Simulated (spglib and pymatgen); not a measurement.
**Ba2SnTe5 in Pnma**

Space group Pnma (No. 62); a = 6.9714 Å, b = 24.6183 Å, c = 7.0726 Å, α = β = γ = 90.00°

```
atom  site  symmetry       x       y       z
----  ----  --------  ------  ------  ------
Ba      8d         1  0.0060  0.5992  0.0100
Sn      4c       .m.  0.1012  0.2500  0.5872
Te      4c       .m.  0.0051  0.2500  0.9755
Te      8d         1  0.4926  0.1465  0.0167
Te      8d         1  0.3577  0.0028  0.1414
```

### Question
Expand the sites to the full conventional cell.

### Answer
32 atoms, in fractional coordinates:

```json
[
 {"atom": "Ba", "x": "0.0060", "y": "0.5992", "z": "0.0100"},
 {"atom": "Ba", "x": "0.0060", "y": "0.9008", "z": "0.0100"},
 {"atom": "Ba", "x": "0.4940", "y": "0.0992", "z": "0.5100"},
 {"atom": "Ba", "x": "0.4940", "y": "0.4008", "z": "0.5100"},
 {"atom": "Ba", "x": "0.5060", "y": "0.5992", "z": "0.4900"},
 {"atom": "Ba", "x": "0.5060", "y": "0.9008", "z": "0.4900"},
 {"atom": "Ba", "x": "0.9940", "y": "0.0992", "z": "0.9900"},
 {"atom": "Ba", "x": "0.9940", "y": "0.4008", "z": "0.9900"},
 {"atom": "Sn", "x": "0.1012", "y": "0.2500", "z": "0.5872"},
 {"atom": "Sn", "x": "0.3988", "y": "0.7500", "z": "0.0872"},
 {"atom": "Sn", "x": "0.6012", "y": "0.2500", "z": "0.9128"},
 {"atom": "Sn", "x": "0.8988", "y": "0.7500", "z": "0.4128"},
 {"atom": "Te", "x": "0.0051", "y": "0.2500", "z": "0.9755"},
 {"atom": "Te", "x": "0.4949", "y": "0.7500", "z": "0.4755"},
 {"atom": "Te", "x": "0.5051", "y": "0.2500", "z": "0.5245"},
 {"atom": "Te", "x": "0.9949", "y": "0.7500", "z": "0.0245"},
 {"atom": "Te", "x": "0.0074", "y": "0.6465", "z": "0.5167"},
 {"atom": "Te", "x": "0.0074", "y": "0.8535", "z": "0.5167"},
 {"atom": "Te", "x": "0.4926", "y": "0.1465", "z": "0.0167"},
 {"atom": "Te", "x": "0.4926", "y": "0.3535", "z": "0.0167"},
 {"atom": "Te", "x": "0.5074", "y": "0.6465", "z": "0.9833"},
 {"atom": "Te", "x": "0.5074", "y": "0.8535", "z": "0.9833"},
 {"atom": "Te", "x": "0.9926", "y": "0.1465", "z": "0.4833"},
 {"atom": "Te", "x": "0.9926", "y": "0.3535", "z": "0.4833"},
 {"atom": "Te", "x": "0.1423", "y": "0.5028", "z": "0.6414"},
 {"atom": "Te", "x": "0.1423", "y": "0.9972", "z": "0.6414"},
 {"atom": "Te", "x": "0.3577", "y": "0.0028", "z": "0.1414"},
 {"atom": "Te", "x": "0.3577", "y": "0.4972", "z": "0.1414"},
 {"atom": "Te", "x": "0.6423", "y": "0.5028", "z": "0.8586"},
 {"atom": "Te", "x": "0.6423", "y": "0.9972", "z": "0.8586"},
 {"atom": "Te", "x": "0.8577", "y": "0.0028", "z": "0.3586"},
 {"atom": "Te", "x": "0.8577", "y": "0.4972", "z": "0.3586"}
]
```

Coordinates from mp-583630 of the Materials Project (computed, not measured). By spglib and pymatgen, symprec 0.01 Å.
